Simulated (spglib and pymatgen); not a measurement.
Space group P-3m1 (No. 164); a = b = 4.437 Å, c = 7.615 Å, α = β = 90.00°, γ = 120.00°

```tsv
atom	site	symmetry	x	y	z
Ba	1a	-3m.	0.0000	0.0000	0.0000
Cd	2d	3m.	0.6667	0.3333	0.3697
P	2d	3m.	0.3333	0.6667	0.2684
```

In the conventional cell, repeated periodically, the Cd atom at (0.6667, 0.3333, 0.3697) of the first cell is replaced by Sc; no atom relaxes.

### Question
What space group results, and how do the sites split?

### Answer
Trigonal, point group 3m (order 6, from 12), Pearson symbol hP5. (No energy is implied.) Sites in one of the equivalent settings:

Space group P3m1 (No. 156); a = b = 4.4372 Å, c = 7.6148 Å, α = β = 90.00°, γ = 120.00°

| atom | site | symmetry | x | y | z |
|---|---|---|---|---|---|
| Ba | 1a | 3m. | 0.0000 | 0.0000 | 0.0000 |
| Sc | 1c | 3m. | 0.6667 | 0.3333 | 0.3697 |
| Cd | 1b | 3m. | 0.3333 | 0.6667 | 0.6303 |
| P | 1c | 3m. | 0.6667 | 0.3333 | 0.7316 |
| P | 1b | 3m. | 0.3333 | 0.6667 | 0.2684 |

The structure is the DFT-relaxed one (GGA, GGA+U or r2SCAN) of Materials Project entry mp-8279. Analysis: spglib and pymatgen, 0.01 Å.
